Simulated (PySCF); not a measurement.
Gas-phase reaction: 2 GeHCl + Ge2H6 ⇌ 4 GeH2 + 2 Cl

Energies from PySCF, thermal terms from the rigid-rotor harmonic-oscillator model, ideal gas at 1 bar. † marks an energy on the PBE0/def2-TZVP geometry and frequencies; other levels use their own. MP2 freezes the core. 6-31G* has spherical d functions here. Open shells (unrestricted): Cl (multiplicity 2, electronic degeneracy 6); the rest are closed-shell singlets. Spin-orbit splitting is ignored; it lowers the true energy and changes the entropy of Cl. B3LYP is the form with VWN-RPA correlation. Ge: all electrons, no relativistic terms. GeHCl, GeH2: computed as isolated molecules; such fragments, hydroxides, amides, oligomers or adducts are transient or little studied in the gas. MP2 isn't extrapolated to the basis-set limit; its ΔH°(298 K) is 984.2 kJ in def2-SVP and 1062.3 kJ in def2-TZVPP. The harmonic model lacks anharmonicity and excited electronic states, which grow with temperature; levels with a mode under 35 cm⁻¹ are left out. Internal rotation in Ge2H6 is treated as a harmonic vibration of one conformer, which makes the entropy rough.

```
level               ΔE electronic, kJ  ΔH°(298 K), kJ  ΔS°(298 K), J/K  ΔG°(1200 K), kJ
------------------  -----------------  --------------  ---------------  ---------------
B3LYP/6-31G*                      961             933              387              472
B3LYP/def2-TZVP†                  981             952              389              489
HF/6-31G*                         803             772              392              304
MP2/def2-SVP†                    1013             984              389              520
PBE/def2-TZVP†                   1059            1030              389              566
PBE0/def2-TZVP                   1055            1026              389              563
ωB97M-V/def2-TZVP†               1031            1002              389              538
ωB97X-V/def2-TZVP†               1049            1020              389              556
```
ΔH° is lowest at HF/6-31G* and highest at PBE/def2-TZVP†. No reference value is set beside these.
